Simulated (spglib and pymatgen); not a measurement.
# Co in P-3m1

```cif
data_Co2
_chemical_formula_sum 'Co2'
_space_group_name_H-M_alt 'P-3m1'
_space_group_IT_number 164
_space_group_name_Hall '-P 3 2"'
_cell_length_a 2.48736
_cell_length_b 2.48736
_cell_length_c 4.06329
_cell_angle_alpha 90.000
_cell_angle_beta 90.000
_cell_angle_gamma 120.000
loop_
_atom_site_label
_atom_site_type_symbol
_atom_site_symmetry_multiplicity
_atom_site_Wyckoff_symbol
_atom_site_fract_x
_atom_site_fract_y
_atom_site_fract_z
_atom_site_occupancy
Co1 Co 2 d 0.66667 0.33333 0.25986 1
```

Question: How many optical modes are there at Γ, of which symmetry, and which show in IR and Raman spectra?

Answer: Point group -3m, 2 atoms in the primitive cell, 6 modes. Γ = A1g + Eg + A2u + Eu. Acoustic: A2u + Eu. IR active: none. Raman active: A1g + Eg. Silent: none. (Labels as in phonopy's character tables, standard setting.)

Coordinates from mp-1271142 of the Materials Project (computed, not measured). (spglib and pymatgen; tolerance 0.01 Å.)
